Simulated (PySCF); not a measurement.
Gas-phase reaction: TiCl4 + 2 O ⇌ TiO2 + 4 Cl

Energies from PySCF (xtb for GFN2), thermal terms from the rigid-rotor harmonic-oscillator model, ideal gas at 1 bar. 'Table' is the NASA 1993 thermochemical table (part measured, part estimated). † marks an energy on the PBE0/def2-TZVP geometry and frequencies; other levels use their own. CCSD(T) freezes the core. 6-31G* has spherical d functions here. Open shells (unrestricted): O (multiplicity 3, electronic degeneracy 9), Cl (multiplicity 2, electronic degeneracy 6); the rest are closed-shell singlets. GFN2 has no spin-polarisation term. Spin-orbit splitting is ignored; it lowers the true energy and changes the entropy of O, Cl. B3LYP is the form with VWN-RPA correlation. CCSD(T) isn't extrapolated to the basis-set limit. The harmonic model lacks anharmonicity and excited electronic states, which grow with temperature; levels with a mode under 35 cm⁻¹ are left out. Soft modes under 120 cm⁻¹ make the harmonic entropy rough for TiCl4. The table's entry may be an old estimate for TiO2 (not checked at source). Warning, large T1 diagnostic: TiCl4, TiO2 (CCSD(T)/def2-SVP†).

ΔH° and ΔS° at 298 K: table 445 kJ, 244 J/K; B3LYP/6-31G* 404 kJ, 254 J/K; BLYP/def2-TZVP† 373 kJ, 255 J/K; CCSD(T)/def2-SVP† 430 kJ, 255 J/K; GFN2-xTB 25 kJ, 249 J/K; HF/6-31G* 606 kJ, 257 J/K.

Question: With the heat capacities included, give log10 K at 500, 600, 1600, 2000, 2500 K for each.

Answer: 
```
T (K)  table  B3LYP/6-31G*  BLYP/def2-TZVP†  CCSD(T)/def2-SVP†  GFN2-xTB  HF/6-31G*
-----  -----  ------------  ---------------  -----------------  --------  ---------
500    -33.7         -29.0            -25.7              -31.7      10.3      -50.0
600    -26.0         -22.0            -19.3              -24.3      10.7      -39.5
1600    -2.0          -0.4              0.6               -1.3      11.7       -6.9
2000     0.9           2.1              3.0                1.4      11.8       -3.1
2500     3.1           4.1              4.8                3.6      11.8        0.0
```
Ten kJ in ΔG° is worth 1.04 decades in K at 500 K and 0.21 at 2500 K. Holding ΔH° and ΔS° at their 298 K values would give 3.5 (table), 4.8 (B3LYP/6-31G*), 5.5 (BLYP/def2-TZVP†) at 2500 K.
